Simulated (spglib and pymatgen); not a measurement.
Space group P4₂/mnm (No. 136); a = 9.638 Å, b = 9.638 Å, c = 4.977 Å, α = 90.00°, β = 90.00°, γ = 90.00°

| atom | site | symmetry | x | y | z |
|---|---|---|---|---|---|
| Mo | 4f | m.2m | 0.3924 | 0.3924 | 0.0000 |
| Mo | 8i | m.. | 0.1296 | 0.4605 | 0.0000 |
| Mo | 8j | ..m | 0.1777 | 0.1777 | 0.2561 |
| Ru | 2a | m.mm | 0.0000 | 0.0000 | 0.0000 |
| Ru | 8i | m.. | 0.0666 | 0.7345 | 0.0000 |

Problem. Which lines does a powder of this crystal give with neutron radiation (λ = 1.5401 Å)?

Solution. Simulated powder pattern, neutron, λ = 1.5401 Å (kinematic, ideal powder, no thermal factors, coherent scattering alone; the 30 strongest lines at most, above 1 %, up to 2θ = 90°):

```
2θ (°)  d (Å)  I/Imax (%)          hkl
------  -----  ----------  -----------
34.47   2.599         5.1        (311)
36.05   2.489          18        (002)
38.47   2.338          77  (410)+(112)
39.63   2.272          37        (330)
40.76   2.211          27        (202)
41.87   2.155          69  (212)+(420)
42.69   2.116         100        (411)
43.75   2.067          51        (331)
45.06   2.010          10        (222)
47.09   1.928          16  (312)+(430)
61.54   1.505         5.0  (512)+(540)
64.01   1.453          18        (522)
68.01   1.377          32        (532)
68.80   1.363          13  (550)+(710)
69.38   1.353          45        (413)
69.58   1.350          22        (602)
70.16   1.340          24        (333)
70.36   1.337         9.3  (612)+(640)
71.14   1.324          37        (720)
71.71   1.315          19  (551)+(423)
72.67   1.300          13        (622)
73.44   1.288          12        (542)
74.01   1.279          26        (721)
76.46   1.244          25        (004)
82.43   1.169          32  (820)+(722)
85.19   1.138          17        (821)
85.37   1.136          12        (660)
88.12   1.107          16        (661)
89.02   1.098          43        (414)
89.76   1.091          22        (334)
```

The structure is the DFT-relaxed one (GGA, GGA+U or r2SCAN) of Materials Project entry mp-1193202. By spglib and pymatgen, symprec 0.01 Å.
